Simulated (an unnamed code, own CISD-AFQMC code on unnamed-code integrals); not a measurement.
H2BS, SMILES `[BH-]S` (lower singlet; H–B–S–H torsion 0°) (charge -1, multiplicity 1). This singlet lies 0.65 eV below the relaxed triplet at the level composite: frozen-core CCSD(T) with HF/aug-cc-pVQZ and the correlation energy extrapolated as X^-3 from aug-cc-pVTZ and aug-cc-pVQZ, plus phaseless AFQMC minus CCSD(T) in aug-cc-pVDZ // PBE0-D3(BJ)/def2-TZVPD (unnamed code).

Cartesian coordinates (Å):
SMILES: [BH-]S
```xyz
4

B     -0.9664     0.5405     0.0131
S      0.8196     0.6693    -0.0008
H     -1.3159    -0.6292     0.0052
H      1.4628    -0.5806    -0.0174
```
Charge -1, spin multiplicity 1.

Frozen-core correlation energies in aug-cc-pVDZ at a geometry from PBE0-D3(BJ)/def2-TZVPD, on an HF energy of -423.31620 Ha (<S^2> = 0.00, restricted and unstable towards unrestricted orbitals). Wave-function levels are from the unnamed code, the walk from an own CISD-AFQMC code on the unnamed code integrals (time step 0.005/Ha, trial state from CCSD amplitudes, largest double 0.06).

```
level     correlation energy (mHa)
--------  ------------------------
MP2                         -247.0
CCSD                        -279.4
CCSD(T)                     -291.3
CCSDT(Q)                    -293.4
```

Question: What correlation energy does phaseless AFQMC give, and where does it lie among these levels?

Answer: -291.9 ± 0.4 mHa (one standard error). AFQMC minus each level: MP2 -44.9 mHa, CCSD -12.4 mHa, CCSD(T) -0.6 mHa, CCSDT(Q) +1.6 mHa.
